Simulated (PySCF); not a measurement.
Gas-phase reaction: TiO₂ + 3 Cl + 2 H → TiCl₃OH + OH

Method: PySCF energies (xtb for GFN2) plus ideal-gas RRHO corrections (1 bar). † marks an energy on the PBE0/def2-TZVP geometry and frequencies; other levels use their own. MP2 freezes the core. Open shells (unrestricted): Cl (multiplicity 2), H (multiplicity 2), OH (multiplicity 2); the rest are closed-shell singlets. GFN2 has no spin-polarisation term. Spin-orbit splitting is ignored; it lowers the true energy and changes the entropy of Cl, OH. B3LYP is the form with VWN-RPA correlation. TiCl₃OH: computed as isolated molecules; such fragments, hydroxides, amides, oligomers or adducts are transient or little studied in the gas. MP2 isn't extrapolated to the basis-set limit. Warning, point group unlike the PBE0 one: TiCl₃OH (GFN2-xTB).

```csv
level,"ΔH°(298 K), kJ"
B3LYP/def2-TZVP†,-1342
GFN2-xTB,-1571
MP2/def2-TZVPP†,(withheld)
PBE/def2-SVP,(withheld)
PBE0/def2-QZVP†,-1377
r2SCAN/def2-TZVP†,(withheld)
ωB97X-V/def2-TZVP†,-1370
```

### Question
Some entries are withheld; supply them.

### Answer

- MP2/def2-TZVPP†, ΔH°(298 K), kJ: -1271
- PBE/def2-SVP, ΔH°(298 K), kJ: -1330
- r2SCAN/def2-TZVP†, ΔH°(298 K), kJ: -1391
